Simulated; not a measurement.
Diatomics of Li, each in the spin that came lowest. The runs lack spin–orbit coupling (and relativity up to Kr), hold singlets restricted and are fitted on seven bond lengths.

Comparison levels: CCSD(T)/CBS(aug-cc-pVQZ, aug-cc-pV5Z) for LiF (2S+1 = 1); CCSD(T)/CBS(aug-cc-pVTZ, aug-cc-pVQZ) for LiC (2S+1 = 4); CCSD(T)/def2-QZVPP for NaLi (2S+1 = 1), LiN (2S+1 = 3), LiO (2S+1 = 2). Frozen inner cores. CBS: X⁻³ on the correlation energy.

Computed with the unnamed code. Each number belongs to the level named with it.

Order LiC (2S+1 = 4), NaLi (2S+1 = 1), LiF (2S+1 = 1), LiN (2S+1 = 3), LiO (2S+1 = 2) by the harmonic frequency ω_e at the comparison level, lowest first.

NaLi (2S+1 = 1) (253 cm⁻¹), LiN (2S+1 = 3) (668 cm⁻¹), LiC (2S+1 = 4) (688 cm⁻¹), LiO (2S+1 = 2) (806 cm⁻¹), LiF (2S+1 = 1) (898 cm⁻¹)

Coupled-cluster runs raised doubts (unstable or contaminated determinant, T1, other roots) for NaLi (2S+1 = 1).
